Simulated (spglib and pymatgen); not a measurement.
**Sr2CaMoO6 in Fm-3m**

Space group Fm-3m (No. 225); a = b = c = 8.3536 Å, α = β = γ = 90.00°

```json
[
 {"atom": "Sr", "site": "8c", "symmetry": "-43m", "x": "0.2500", "y": "0.2500", "z": "0.2500"},
 {"atom": "Ca", "site": "4b", "symmetry": "m-3m", "x": "0.5000", "y": "0.5000", "z": "0.5000"},
 {"atom": "Mo", "site": "4a", "symmetry": "m-3m", "x": "0.0000", "y": "0.0000", "z": "0.0000"},
 {"atom": "O", "site": "24e", "symmetry": "4m.m", "x": "0.0000", "y": "0.0000", "z": "0.2320"}
]
```

Task: What layers does a cut along (110) meet, and what is the surface unit cell?

Result: Surface mesh 5.907 Å × 8.354 Å, angle 90.0°, area 49.34 Å². The stacking repeats (up to a lateral shift) every 2.953 Å. Layers (atoms within 0.1 Å grouped), per mesh:

```json
[
 {"layer": "1", "height (Å)": "0.00", "atoms": "Sr2 Ca Mo O2", "formal charge": "+8", "gap to next (Å)": "1.37"},
 {"layer": "2", "height (Å)": "1.37", "atoms": "O2", "formal charge": "-4", "gap to next (Å)": "0.21"},
 {"layer": "3", "height (Å)": "1.58", "atoms": "O2", "formal charge": "-4", "gap to next (Å)": "1.37"}
]
```

With formal charges Sr +2, Ca +2, Mo +6, O -2: the layers are charged, but a repeat unit that starts at layer 3 has no dipole, Tasker type II (non-polar for that cut).

Coordinates from mp-18962 of the Materials Project (computed, not measured). Analysis: spglib and pymatgen, 0.01 Å.
